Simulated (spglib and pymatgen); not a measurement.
Space group Fd-3m, origin choice 1 (No. 227); a = 6.8953 Å, b = 6.8953 Å, c = 6.8953 Å, α = 90.00°, β = 90.00°, γ = 90.00°

```tsv
atom	site	symmetry	x	y	z
Sc	8b	-43m	0.5000	0.5000	0.5000
Co	16c	.-3m	0.1250	0.1250	0.1250
```

Q: Describe the stacking of atomic layers parallel to (211) and the surface mesh of an ideal cut.

A: Surface mesh 4.876 Å × 11.943 Å, angle 90.0°, area 58.23 Å². The stacking repeats (up to a lateral shift) every 1.407 Å. Layers (atoms within 0.1 Å grouped), per mesh:

| layer | height (Å) | atoms | gap to next (Å) |
|---|---|---|---|
| 1 | 0.00 | Co2 | 0.70 |
| 2 | 0.70 | Sc2 Co2 | 0.70 |

Coordinates from mp-253 of the Materials Project (computed, not measured). Worked out with spglib and pymatgen to 0.01 Å.
